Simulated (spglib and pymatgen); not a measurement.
```
CELL_PARAMETERS angstrom
      0.00000     6.28942     6.28942
      6.28942     0.00000     6.28942
      6.28942     6.28942     0.00000
ATOMIC_POSITIONS crystal
  Cs 0.75000 0.75000 0.75000
  Cs 0.25000 0.25000 0.25000
  Na 0.50000 0.50000 0.50000
  Ce 0.00000 0.00000 0.00000
  I  0.75145 0.24855 0.24855
  I  0.24855 0.75145 0.75145
  I  0.24855 0.75145 0.24855
  I  0.75145 0.24855 0.75145
  I  0.24855 0.24855 0.75145
  I  0.75145 0.75145 0.24855
```

Question: Give it as an XYZ file.

Answer: 
```xyz
10
Lattice="0.0000 6.2894 6.2894 6.2894 0.0000 6.2894 6.2894 6.2894 0.0000" Properties=species:S:1:pos:R:3 pbc="T T T"
Cs     9.4341     9.4341     9.4341
Cs     3.1447     3.1447     3.1447
Na     6.2894     6.2894     6.2894
Ce     0.0000     0.0000     0.0000
I      3.1265     6.2894     6.2894
I      9.4524     6.2894     6.2894
I      6.2894     3.1265     6.2894
I      6.2894     9.4524     6.2894
I      6.2894     6.2894     3.1265
I      6.2894     6.2894     9.4524
```

Coordinates from mp-1112656 of the Materials Project (computed, not measured). Worked out with spglib and pymatgen to 0.01 Å.
